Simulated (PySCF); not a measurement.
Proton-shift isomers of Oc1ccccn1. Isolated molecules, 0 K electronic values unless said otherwise. One relaxed conformer stands for each flexible species; it need not be the lowest. Strings in code marks are SMILES.

The LUMO from two functionals at the same geometries (PBE0-D4/def2-SVP), both in PySCF: PBE-D3(BJ)/def2-TZVP and PBE0-D4/def2-TZVP. 

```json
[
 {"species": "`Oc1ccccn1` (H–O–C–N torsion 0°)", "PBE-D3(BJ)/def2-TZVP (eV)": "-1.71"},
 {"species": "`O=C1CC=CC=N1`", "PBE-D3(BJ)/def2-TZVP (eV)": "-3.36"},
 {"species": "`O=c1cccc[nH]1`", "PBE-D3(BJ)/def2-TZVP (eV)": "-2.15"}
]
```

**Question.** What does PBE0-D4/def2-TZVP give for each?

**Answer.** 
- `Oc1ccccn1` (H–O–C–N torsion 0°): -0.80
- `O=C1CC=CC=N1`: -2.46
- `O=c1cccc[nH]1`: -1.28
Over these rows, drawn at random from the members with no instability flagged (it was tested for open shells, ions and some series alone), PBE minus PBE0-D4: mean -0.90 eV, from -0.91 eV to -0.87 eV.
